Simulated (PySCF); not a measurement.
Gas-phase reaction: 3 H2S + 6 C3H4 (allene) ⇌ 3 (CH3)2S + 2 C6H6

Method: PySCF energies (xtb for GFN2) plus ideal-gas RRHO corrections (1 bar). † marks an energy on the PBE0/def2-TZVP geometry and frequencies; other levels use their own. 6-31G* has spherical d functions here. All species are closed-shell singlets. B3LYP is the form with VWN-RPA correlation.

```
level               ΔH°(298 K), kJ
------------------  --------------
B3LYP/6-31G*                 -1044
BLYP/def2-TZVP†               -798
GFN2-xTB                     -1084
PBE/def2-SVP                 -1042
PBE0/def2-SVP†                   ?
PBE0/def2-TZVP                   ?
ωB97X-V/def2-TZVP†               ?
```

Some entries are withheld; supply them.


- PBE0/def2-SVP†, ΔH°(298 K), kJ: -1126
- PBE0/def2-TZVP, ΔH°(298 K), kJ: -1076
- ωB97X-V/def2-TZVP†, ΔH°(298 K), kJ: -1080
